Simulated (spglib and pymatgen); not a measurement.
Total pair distribution g(r) of the ideal crystal, all pairs weighted alike, broadened by a Gaussian of σ = 0.08 Å:

```
r (Å) | g(r)
      2.5 |  0.00
      2.6 |  0.01
      2.7 | ## 0.21
      2.8 | ######## 1.16
      2.9 | ############ 1.68
      3.0 | ###### 0.90
      3.1 | ########## 1.36
      3.2 | ############################## 4.15
      3.3 | ########################## 3.60
      3.4 | ###### 0.84
      3.5 | ##### 0.69
      3.6 | ########### 1.49
      3.7 | ########## 1.38
      3.8 | ####### 0.92
      3.9 | #### 0.49
      4.0 | ### 0.40
      4.1 | ### 0.46
      4.2 | ###### 0.79
      4.3 | ####### 1.02
      4.4 | ###### 0.81
      4.5 | ############## 1.94
      4.6 | ################# 2.42
      4.7 | ########### 1.49
      4.8 | ###### 0.77
      4.9 | ## 0.23
      5.0 | # 0.14
      5.1 | ## 0.30
      5.2 | ## 0.33
      5.3 | ##### 0.69
      5.4 | ####### 0.92
      5.5 | ####### 1.03
      5.6 | ######### 1.26
      5.7 | ###### 0.87
      5.8 | #### 0.53
      5.9 | #### 0.53
      6.0 | ##### 0.65
```

Problem. Which structure gives this pair distribution?
A) YbCuSb2, P4/nmm, origin choice 1 (No. 129), a = b = 4.3968 Å, c = 9.6937 Å, α = β = γ = 90.00°
B) LiYbSb, Pnma (No. 62), a = 7.6618 Å, b = 4.6634 Å, c = 8.2574 Å, α = β = γ = 90.00°
C) Yb(MnSb)2, P-3m1 (No. 164), a = b = 4.4523 Å, c = 7.5897 Å, α = β = 90.00°, γ = 120.00°
D) Yb5(InSb3)2, Pbam (No. 55), a = 7.4577 Å, b = 23.1586 Å, c = 4.5465 Å, α = β = γ = 90.00°

Solution. D, Yb5(InSb3)2, Pbam (No. 55), a = 7.4577 Å, b = 23.1586 Å, c = 4.5465 Å, α = β = γ = 90.00°

Other candidates: YbCuSb2, DFT-relaxed, Materials Project mp-1078982; Yb(MnSb)2, DFT-relaxed, Materials Project mp-4836; LiYbSb, DFT-relaxed, Materials Project mp-1095371.

The structure is the DFT-relaxed one (GGA, GGA+U or r2SCAN) of Materials Project entry mp-628593. (spglib and pymatgen; tolerance 0.01 Å.)
